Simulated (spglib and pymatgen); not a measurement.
Film: NdMg3, Fm-3m (No. 225), a = b = c = 7.3891 Å, α = β = γ = 90.00°.

Substrate: TiO2, P4₂/mnm (No. 136), a = b = 4.5998 Å, c = 2.9592 Å, α = β = γ = 90.00°; face (100).

### Question
How well do low-index faces of NdMg3 match TiO2 (100)? Give a small common cell within about 3 % in length and 1 % in angle.

### Answer
This is not unique; one that fits is lattice matching after Zur and McGill, cells up to 250 Å², about 3 % in length and 1 % in angle, strain as put on the film; geometry alone, chemistry at the interface ignored.

| film face | film meshes | substrate meshes | area (Å²) | side 1 (Å) | side 2 (Å) | angle (°) | strain 1 (%) | strain 2 (%) |
|---|---|---|---|---|---|---|---|---|
| (001) | 8 | 16 | 217.8 | 7.50 | 29.06 | 89.8 | +1.4 | -1.7 |
| (110) | none | – | – | – | – | – | – | – |
| (111) | 7 | 12 | 163.3 | 9.20 | 18.34 | 75.5 | +1.7 | -2.6 |
| (211) | none | – | – | – | – | – | – | – |

TiO2: Structure: Materials Project mp-2657, relaxed with DFT.

The structure is the DFT-relaxed one (GGA, GGA+U or r2SCAN) of Materials Project entry mp-1787. Worked out with spglib and pymatgen to 0.01 Å.
